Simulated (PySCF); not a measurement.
Precursor series Zr OH-NH2. Isolated molecules, 0 K electronic values unless said otherwise. One relaxed conformer stands for each flexible species; it need not be the lowest.

The charge on the central atom (Mulliken) from two functionals at the same geometries (PBE-D3(BJ)/def2-SVP), both in PySCF: PBE-D3(BJ)/def2-TZVP and B3LYP-D3(BJ)/def2-TZVP. B3LYP has the VWN-RPA correlation part, as in Gaussian. 

```
species                                      B3LYP-D3(BJ)/def2-TZVP (e)
-------------------------------------------  --------------------------
0 of 4 OH replaced by NH2                                          1.82
1 of 4 OH replaced by NH2 ([Zr(OH)3(NH2)])                         1.77
2 of 4 OH replaced by NH2 ([Zr(OH)2(NH2)2])                        1.74
3 of 4 OH replaced by NH2 ([Zr(OH)(NH2)3])                         1.72
4 of 4 OH replaced by NH2 ([Zr(NH2)4])                             1.69
```

### Question
What does PBE-D3(BJ)/def2-TZVP give for each?

### Answer

- 0 of 4 OH replaced by NH2: 1.62
- 1 of 4 OH replaced by NH2 ([Zr(OH)3(NH2)]): 1.57
- 2 of 4 OH replaced by NH2 ([Zr(OH)2(NH2)2]): 1.54
- 3 of 4 OH replaced by NH2 ([Zr(OH)(NH2)3]): 1.53
- 4 of 4 OH replaced by NH2 ([Zr(NH2)4]): 1.51
Over these rows, drawn at random from the members with no instability flagged (it was tested for open shells, ions and some series alone), PBE minus B3LYP-D3(BJ): mean -0.19 e, from -0.20 e to -0.19 e.
